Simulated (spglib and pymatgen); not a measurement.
Space group I4₁md (No. 109); a = 4.339 Å, b = 4.339 Å, c = 14.845 Å, α = 90.00°, β = 90.00°, γ = 90.00°

| atom | site | symmetry | x | y | z |
|---|---|---|---|---|---|
| Eu | 4a | 2mm. | 0.0000 | 0.0000 | 0.8325 |
| Al | 4a | 2mm. | 0.0000 | 0.0000 | 0.4152 |
| Ge | 4a | 2mm. | 0.0000 | 0.0000 | 0.2493 |

### Question
Do the factor-group analysis of the Γ-point phonons.

### Answer
Point group 4mm, 6 atoms in the primitive cell, 18 modes. Γ = 3A1 + 3B1 + 6E. Acoustic: A1 + E. IR active: 2A1 + 5E. Raman active: 2A1 + 3B1 + 5E. Silent: none. (Labels as in phonopy's character tables, standard setting.)

Structure: Materials Project mp-1206175, relaxed with DFT. By spglib and pymatgen, symprec 0.01 Å.
